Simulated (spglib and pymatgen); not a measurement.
This cell was written in a non-standard basis with a shifted origin.

```
Zn2Te3O8
1.0
    3.95105    -9.43297   -10.29959
    3.68685     2.74776    -2.41078
    1.15839    -0.57509     6.70655
O Te Zn
16 6 4
Direct
  0.01255   0.07115   0.58510
  0.78888   0.20323   0.43987
  0.96723   0.49676   0.37462
  0.86424   0.77229   0.57503
  0.68140   0.48226   0.02567
  0.47172   0.31888   0.48923
  0.97172   0.49326   0.98923
  0.46723   0.70526   0.87462
  0.28888   0.24239   0.93987
  0.14057   0.67949   0.92980
  0.18140   0.65664   0.52567
  0.51255   0.29603   0.08510
  0.64057   0.90437   0.42980
  0.18589   0.27026   0.14028
  0.36424   0.73313   0.07503
  0.68589   0.47876   0.64028
  0.77395   0.14787   0.68294
  0.57656   0.62507   0.75745
  0.07656   0.35045   0.25745
  0.27395   0.55575   0.18294
  0.87917   0.82765   0.33196
  0.37917   0.41977   0.83196
  0.16918   0.93556   0.80603
  0.66918   0.49592   0.30603
  0.48394   0.03996   0.20887
  0.98394   0.47960   0.70887
```

### Question
Reduce this cell to its standard setting and name the space group.

### Answer
Monoclinic, point group 2/m, Pearson symbol mS52; the primitive cell holds 26 atoms. Sites, in one of the equivalent choices of origin:

Space group C2/c (No. 15); a = 12.6351 Å, b = 5.1918 Å, c = 11.7974 Å, α = γ = 90.00°, β = 99.59°

| atom | site | symmetry | x | y | z |
|---|---|---|---|---|---|
| Zn | 8f | 1 | 0.2280 | 0.2198 | 0.3426 |
| Te | 4e | 2 | 0.0000 | 0.1373 | 0.7500 |
| Te | 8f | 1 | 0.1360 | 0.2039 | 0.0526 |
| O | 8f | 1 | 0.2650 | 0.0196 | 0.0377 |
| O | 8f | 1 | 0.1958 | 0.3876 | 0.1860 |
| O | 8f | 1 | 0.1133 | 0.1042 | 0.6407 |
| O | 8f | 1 | 0.0817 | 0.0872 | 0.3548 |

Coordinates from mp-3502 of the Materials Project (computed, not measured). Worked out with spglib and pymatgen to 0.01 Å.
